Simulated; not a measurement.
Input for Be(SeH)(OSiH3) (BeH4OSeSi), SMILES [SiH3][O][Be][SeH], PBE0-D3(BJ)/def2-SVP.

Input for the program:
```yaml
crystal:
  periodic: [false, false, false]
  atoms:
    - {symbol: Be, position_ang: [0.00347349, -0.07395018, -0.09911357]}
    - {symbol: Se, position_ang: [0.57806687, 0.83814173, 1.59872309]}
    - {symbol: H, position_ang: [1.84967532, 0.30018726, 1.93500859]}
    - {symbol: O, position_ang: [-0.47241290, -0.65146332, -1.26386429]}
    - {symbol: Si, position_ang: [-1.02099408, -1.34100257, -2.63616488]}
    - {symbol: H, position_ang: [-2.43729265, -1.60377866, -2.39790015]}
    - {symbol: H, position_ang: [-0.22464088, -2.55537864, -2.79219633]}
    - {symbol: H, position_ang: [-0.78268910, -0.35630548, -3.68782003]}
basis:
  gaussian:
    orbitals: def2-SVP
hamiltonian:
  xc: pbe0
  dispersion: d3bj
relax: {f_tol: 0.002, max_steps: 200}
```

Program output:

```
WARN dft: RAYON_NUM_THREADS=1 ignored (pool sized by the plan → 1); use --threads N
Functional definition: PBE0
integrals: 0.04 GiB planned
990 factors; integrals over basis functions are off by at most 5.7e-4 eV
mean field: 0.39 GiB planned
mean field evaluation 1: about -75712.7167 eV, gradient 5.2e1 eV
mean field evaluation 2: about -75698.0671 eV, gradient 1.0e2 eV
mean field evaluation 4: about -75717.5410 eV, gradient 3.2e0 eV
mean field evaluation 8: about -75717.6026 eV, gradient 9.1e-2 eV
mean field evaluation 16: about -75717.6027 eV, gradient 7.5e-6 eV
mean field -75717.60265001 eV, -2782.5705741536 hartree, gradient 7.5e-6 eV, S^2 0.000000; 0 other end points of the search recorded, 0 dependent functions left out
the calculation of the forces begins
reference -75717.60268026 eV, -2782.5705752653 hartree; 32, 32 occupied and 61, 61 virtual orbitals, 990 factors
relax step   1: F+E_penalty+E_count = -75717.74179902 eV  Δ(F+E_penalty+E_count) = +0.000e0 eV  max|allowed force component| = 1.215e0 eV/Å  Δτ_max = 0.0000 Å  (26 SCF iters, accepted)
these checks for a lower state are left out or cut short: starts, cluster_reference, orbital_swaps, neighbouring_geometries, increment
integrals: 0.04 GiB planned
990 factors; integrals over basis functions are off by at most 6.5e-4 eV
mean field: 0.39 GiB planned
mean field -75717.83958222 eV, -2782.5792812515 hartree, gradient 2.5e-5 eV, S^2 0.000000; 0 other end points of the search recorded, 0 dependent functions left out
the calculation of the forces begins
reference -75717.83961252 eV, -2782.5792823649 hartree; 32, 32 occupied and 61, 61 virtual orbitals, 990 factors
relax step   2: F+E_penalty+E_count = -75717.97732603 eV  Δ(F+E_penalty+E_count) = -2.355e-1 eV  max|allowed force component| = 3.477e-1 eV/Å  Δτ_max = 0.1430 Å  (27 SCF iters, accepted)
these checks for a lower state are left out or cut short: starts, cluster_reference, orbital_swaps, neighbouring_geometries, increment
integrals: 0.04 GiB planned
990 factors; integrals over basis functions are off by at most 6.6e-4 eV
mean field: 0.39 GiB planned
mean field -75717.84987705 eV, -2782.5796595795 hartree, gradient 1.8e-5 eV, S^2 0.000000; 0 other end points of the search recorded, 0 dependent functions left out
the calculation of the forces begins
reference -75717.84990736 eV, -2782.5796606936 hartree; 32, 32 occupied and 61, 61 virtual orbitals, 990 factors
relax step   3: F+E_penalty+E_count = -75717.98717695 eV  Δ(F+E_penalty+E_count) = -9.851e-3 eV  max|allowed force component| = 1.050e-1 eV/Å  Δτ_max = 0.0515 Å  (29 SCF iters, accepted)
these checks for a lower state are left out or cut short: starts, cluster_reference, orbital_swaps, neighbouring_geometries, increment
integrals: 0.04 GiB planned
990 factors; integrals over basis functions are off by at most 6.7e-4 eV
mean field: 0.39 GiB planned
mean field evaluation 32: about -75717.8133 eV, gradient 5.1e-3 eV
mean field -75717.85281487 eV, -2782.5797675423 hartree, gradient 1.8e-5 eV, S^2 0.000000; 0 other end points of the search recorded, 0 dependent functions left out
the calculation of the forces begins
reference -75717.85284523 eV, -2782.5797686580 hartree; 32, 32 occupied and 61, 61 virtual orbitals, 990 factors
relax step   4: F+E_penalty+E_count = -75717.98988273 eV  Δ(F+E_penalty+E_count) = -2.706e-3 eV  max|allowed force component| = 6.818e-2 eV/Å  Δτ_max = 0.0299 Å  (29 SCF iters, accepted)
these checks for a lower state are left out or cut short: starts, cluster_reference, orbital_swaps, neighbouring_geometries, increment
integrals: 0.04 GiB planned
990 factors; integrals over basis functions are off by at most 6.6e-4 eV
mean field: 0.39 GiB planned
mean field -75717.85401794 eV, -2782.5798117546 hartree, gradient 1.9e-5 eV, S^2 0.000000; 0 other end points of the search recorded, 0 dependent functions left out
the calculation of the forces begins
reference -75717.85404832 eV, -2782.5798128710 hartree; 32, 32 occupied and 61, 61 virtual orbitals, 990 factors
relax step   5: F+E_penalty+E_count = -75717.99116705 eV  Δ(F+E_penalty+E_count) = -1.284e-3 eV  max|allowed force component| = 4.520e-2 eV/Å  Δτ_max = 0.0357 Å  (29 SCF iters, accepted)
these checks for a lower state are left out or cut short: starts, cluster_reference, orbital_swaps, neighbouring_geometries, increment
integrals: 0.04 GiB planned
990 factors; integrals over basis functions are off by at most 6.6e-4 eV
mean field: 0.39 GiB planned
mean field -75717.85413689 eV, -2782.5798161260 hartree, gradient 1.9e-5 eV, S^2 0.000000; 0 other end points of the search recorded, 0 dependent functions left out
the calculation of the forces begins
reference -75717.85416729 eV, -2782.5798172429 hartree; 32, 32 occupied and 61, 61 virtual orbitals, 990 factors
relax step   6: F+E_penalty+E_count = -75717.99141493 eV  Δ(F+E_penalty+E_count) = -2.479e-4 eV  max|allowed force component| = 8.586e-3 eV/Å  Δτ_max = 0.0135 Å  (30 SCF iters, accepted)
these checks for a lower state are left out or cut short: starts, cluster_reference, orbital_swaps, neighbouring_geometries, increment
integrals: 0.04 GiB planned
990 factors; integrals over basis functions are off by at most 6.6e-4 eV
mean field: 0.39 GiB planned
mean field -75717.85416152 eV, -2782.5798170308 hartree, gradient 7.9e-5 eV, S^2 0.000000; 0 other end points of the search recorded, 0 dependent functions left out
the calculation of the forces begins
reference -75717.85419191 eV, -2782.5798181478 hartree; 32, 32 occupied and 61, 61 virtual orbitals, 990 factors
relax step   7: F+E_penalty+E_count = -75717.99143500 eV  Δ(F+E_penalty+E_count) = -2.007e-5 eV  max|allowed force component| = 5.758e-3 eV/Å  Δτ_max = 0.0040 Å  (20 SCF iters, accepted)
these checks for a lower state are left out or cut short: starts, cluster_reference, orbital_swaps, neighbouring_geometries, increment
integrals: 0.04 GiB planned
990 factors; integrals over basis functions are off by at most 6.6e-4 eV
mean field: 0.39 GiB planned
mean field -75717.85419367 eV, -2782.5798182126 hartree, gradient 1.1e-5 eV, S^2 0.000000; 0 other end points of the search recorded, 0 dependent functions left out
the calculation of the forces begins
reference -75717.85422408 eV, -2782.5798193300 hartree; 32, 32 occupied and 61, 61 virtual orbitals, 990 factors
relax step   8: F+E_penalty+E_count = -75717.99146988 eV  Δ(F+E_penalty+E_count) = -3.488e-5 eV  max|allowed force component| = 6.752e-3 eV/Å  Δτ_max = 0.0081 Å  (23 SCF iters, accepted)
these checks for a lower state are left out or cut short: starts, cluster_reference, orbital_swaps, neighbouring_geometries, increment
integrals: 0.04 GiB planned
990 factors; integrals over basis functions are off by at most 6.6e-4 eV
mean field: 0.39 GiB planned
mean field evaluation 64: about -75717.8540 eV, gradient 2.1e-1 eV
mean field -75717.85419759 eV, -2782.5798183566 hartree, gradient 1.9e-5 eV, S^2 0.000000; 0 other end points of the search recorded, 0 dependent functions left out
the calculation of the forces begins
reference -75717.85422802 eV, -2782.5798194749 hartree; 32, 32 occupied and 61, 61 virtual orbitals, 990 factors
relax step   9: F+E_penalty+E_count = -75717.99147182 eV  Δ(F+E_penalty+E_count) = -1.932e-6 eV  max|allowed force component| = 7.174e-3 eV/Å  Δτ_max = 0.0152 Å  (30 SCF iters, accepted)
these checks for a lower state are left out or cut short: starts, cluster_reference, orbital_swaps, neighbouring_geometries, increment
integrals: 0.04 GiB planned
990 factors; integrals over basis functions are off by at most 6.6e-4 eV
mean field: 0.39 GiB planned
mean field -75717.85420720 eV, -2782.5798187097 hartree, gradient 3.9e-5 eV, S^2 0.000000; 0 other end points of the search recorded, 0 dependent functions left out
the calculation of the forces begins
reference -75717.85423763 eV, -2782.5798198281 hartree; 32, 32 occupied and 61, 61 virtual orbitals, 990 factors
relax step  10: F+E_penalty+E_count = -75717.99148817 eV  Δ(F+E_penalty+E_count) = -1.635e-5 eV  max|allowed force component| = 5.611e-3 eV/Å  Δτ_max = 0.0021 Å  (19 SCF iters, accepted)
these checks for a lower state are left out or cut short: starts, cluster_reference, orbital_swaps, neighbouring_geometries, increment
integrals: 0.04 GiB planned
990 factors; integrals over basis functions are off by at most 6.6e-4 eV
mean field: 0.39 GiB planned
mean field -75717.85420905 eV, -2782.5798187778 hartree, gradient 3.0e-5 eV, S^2 0.000000; 0 other end points of the search recorded, 0 dependent functions left out
the calculation of the forces begins
reference -75717.85423948 eV, -2782.5798198960 hartree; 32, 32 occupied and 61, 61 virtual orbitals, 990 factors
relax step  11: F+E_penalty+E_count = -75717.99149168 eV  Δ(F+E_penalty+E_count) = -3.514e-6 eV  max|allowed force component| = 4.697e-4 eV/Å  Δτ_max = 0.0013 Å  (18 SCF iters, accepted)
integrals: 0.04 GiB planned
990 factors; integrals over basis functions are off by at most 6.6e-4 eV
mean field: 0.39 GiB planned
mean field -75717.85420905 eV, -2782.5798187778 hartree, gradient 3.0e-5 eV, S^2 0.000000; 1 other end points of the search recorded, 0 dependent functions left out
the calculation of the forces begins
reference -75717.85423948 eV, -2782.5798198960 hartree; 32, 32 occupied and 61, 61 virtual orbitals, 990 factors
Total energy: -75717.99152211 eV, -2782.5848649395 hartree
Atom 0 at    -0.030796     0.025394     0.005732 Å, force     0.000262     0.000190     0.000363 eV/Å
Atom 1 at     0.580004     0.935390     1.716890 Å, force    -0.000470     0.000206    -0.000200 eV/Å
Atom 2 at     1.821739     0.142837     1.709543 Å, force     0.000273    -0.000226     0.000042 eV/Å
Atom 3 at    -0.475241    -0.594178    -1.183442 Å, force     0.000011    -0.000164    -0.000089 eV/Å
Atom 4 at    -0.984159    -1.320711    -2.577985 Å, force     0.000094     0.000033     0.000018 eV/Å
Atom 5 at    -2.434497    -1.658048    -2.472810 Å, force    -0.000056     0.000029     0.000031 eV/Å
Atom 6 at    -0.205321    -2.573876    -2.805973 Å, force    -0.000037    -0.000056    -0.000155 eV/Å
Atom 7 at    -0.778543    -0.400357    -3.735283 Å, force    -0.000077    -0.000011    -0.000011 eV/Å
Dipole moment:     0.053165    -0.157872    -0.164489 e Å
```

The calculation finished and met its thresholds.
